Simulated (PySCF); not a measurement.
Gas-phase reaction: WOCl4 + O2 ⇌ WO3 + 4 Cl

Method: PySCF energies plus ideal-gas RRHO corrections (1 bar). † marks an energy on the PBE0/def2-TZVP geometry and frequencies. CCSD(T) freezes the core. Open shells (unrestricted): O2 (multiplicity 3), Cl (multiplicity 2, electronic degeneracy 6); the rest are closed-shell singlets. Spin-orbit splitting is ignored; it lowers the true energy and changes the entropy of Cl. B3LYP is the form with VWN-RPA correlation. W: scalar-relativistic def2 core potential, no spin-orbit coupling. CCSD(T) isn't extrapolated to the basis-set limit. The harmonic model lacks anharmonicity and excited electronic states, which grow with temperature; levels with a mode under 35 cm⁻¹ are left out. Soft modes under 120 cm⁻¹ make the harmonic entropy rough for WOCl4. Warning, large T1 diagnostic: WO3, WOCl4 (CCSD(T)/def2-SVP†).

ΔH° and ΔS° at 298 K: B3LYP/def2-TZVP† 753 kJ, 368 J/K; BLYP/def2-TZVP† 737 kJ, 368 J/K; CCSD(T)/def2-SVP† 689 kJ, 368 J/K.

**Question.** With the heat capacities included, give log10 K (1 bar) at 500, 800, 1000, 1200, 1800 K from B3LYP/def2-TZVP†, BLYP/def2-TZVP†, CCSD(T)/def2-SVP†.

**Answer.** 
| T (K) | B3LYP/def2-TZVP† | BLYP/def2-TZVP† | CCSD(T)/def2-SVP† |
|---|---|---|---|
| 500 | -59.5 | -57.8 | -52.8 |
| 800 | -30.0 | -29.0 | -25.8 |
| 1000 | -20.2 | -19.3 | -16.8 |
| 1200 | -13.7 | -12.9 | -10.9 |
| 1800 | -2.8 | -2.3 | -0.9 |
